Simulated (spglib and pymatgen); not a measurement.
**Ba2Fe3P6HO22 in P-1**

Space group P-1 (No. 2); a = 4.920 Å, b = 8.002 Å, c = 11.423 Å, α = 89.27°, β = 89.28°, γ = 87.14°

```
atom  site  symmetry       x       y       z
----  ----  --------  ------  ------  ------
Ba      2i         1  0.7325  0.0048  0.1754
Fe      1b        -1  0.0000  0.0000  0.5000
Fe      2i         1  0.7246  0.4935  0.2051
H       1e        -1  0.5000  0.5000  0.0000
P       2i         1  0.1845  0.7041  0.0512
P       2i         1  0.2371  0.3008  0.3434
P       2i         1  0.4745  0.2429  0.5755
O       2i         1  0.0786  0.3189  0.8764
O       2i         1  0.4085  0.5651  0.0870
O       2i         1  0.2714  0.8844  0.0704
O       2i         1  0.8590  0.3212  0.0821
O       2i         1  0.1315  0.1221  0.3488
O       2i         1  0.0208  0.4344  0.3101
O       2i         1  0.3267  0.3532  0.4731
O       2i         1  0.4916  0.3005  0.2635
O       2i         1  0.3087  0.0849  0.5928
O       2i         1  0.2310  0.7967  0.4603
O       2i         1  0.4556  0.3445  0.6873
```

### Question
Do the factor-group analysis of the Γ-point phonons.

### Answer
Point group -1, 34 atoms in the primitive cell, 102 modes. Γ = 48Ag + 54Au. Acoustic: 3Au. IR active: 51Au. Raman active: 48Ag. Silent: none. (Labels as in phonopy's character tables, standard setting.)

Coordinates from mp-735530 of the Materials Project (computed, not measured). By spglib and pymatgen, symprec 0.01 Å.
